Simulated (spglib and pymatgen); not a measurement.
FeI2: one structure

```
CELL_PARAMETERS angstrom
      4.03757     0.00000     0.00000
     -2.01878     3.49664     0.00000
      0.00000     0.00000     7.04060
ATOMIC_POSITIONS crystal
  Fe 0.00000 0.00000 0.00000
  I  0.33333 0.66667 0.22716
  I  0.66667 0.33333 0.77284
```

Q: Convert this structure to an XYZ file.

A: 
```xyz
3
Lattice="4.0376 0.0000 0.0000 -2.0188 3.4966 0.0000 0.0000 0.0000 7.0406" Properties=species:S:1:pos:R:3 pbc="T T T"
Fe     0.0000     0.0000     0.0000
I      0.0000     2.3311     1.5993
I      2.0188     1.1655     5.4413
```

Structure: Materials Project mp-571122, relaxed with DFT. By spglib and pymatgen, symprec 0.01 Å.
